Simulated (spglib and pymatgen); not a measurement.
Total pair distribution g(r) of the ideal crystal, all pairs weighted alike, broadened by a Gaussian of σ = 0.08 Å:

```
r (Å) | g(r)
      2.0 |  0.00
      2.1 |  0.02
      2.2 | ## 0.41
      2.3 | ########## 2.03
      2.4 | ########## 2.13
      2.5 | ## 0.47
      2.6 |  0.02
      2.7 |  0.01
      2.8 | ## 0.46
      2.9 | ################## 3.68
      3.0 | ############################## 6.15
      3.1 | ########### 2.16
      3.2 | # 0.16
      3.3 |  0.00
      3.4 |  0.00
      3.5 | # 0.13
      3.6 | #### 0.76
      3.7 | ##### 0.94
      3.8 | # 0.25
      3.9 | # 0.20
      4.0 | ####### 1.49
      4.1 | ############ 2.47
      4.2 | ##### 1.07
      4.3 | ###### 1.21
      4.4 | ###### 1.28
      4.5 | ## 0.32
      4.6 | # 0.24
      4.7 | ### 0.62
      4.8 | ## 0.37
      4.9 | ## 0.35
      5.0 | ######## 1.68
      5.1 | ######### 1.91
      5.2 | ## 0.46
      5.3 | # 0.20
      5.4 | ######## 1.55
      5.5 | ############# 2.76
      5.6 | ##### 1.03
      5.7 |  0.09
      5.8 | # 0.19
      5.9 | ####### 1.44
      6.0 | ########### 2.28
```

Problem. Pick the candidate that matches the pair distribution.
(A) Tm(MnSi)2, I4/mmm (No. 139), a = b = 3.8445 Å, c = 10.4034 Å, α = β = γ = 90.00°
(B) TmCuSi, P6₃/mmc (No. 194), a = b = 4.0852 Å, c = 7.3336 Å, α = β = 90.00°, γ = 120.00°
(C) Tm(SiPd)2, I4/mmm (No. 139), a = b = 4.0934 Å, c = 9.9414 Å, α = β = γ = 90.00°
(D) Tm(CoSi)2, I4/mmm (No. 139), a = b = 3.8234 Å, c = 9.6187 Å, α = β = γ = 90.00°

Solution. B, TmCuSi, P6₃/mmc (No. 194), a = b = 4.0852 Å, c = 7.3336 Å, α = β = 90.00°, γ = 120.00°

Other candidates: Tm(CoSi)2, DFT-relaxed, Materials Project mp-3262; Tm(MnSi)2, DFT-relaxed, Materials Project mp-1207007; Tm(SiPd)2, DFT-relaxed, Materials Project mp-571485.

The structure is the DFT-relaxed one (GGA, GGA+U or r2SCAN) of Materials Project entry mp-8123. Worked out with spglib and pymatgen to 0.01 Å.
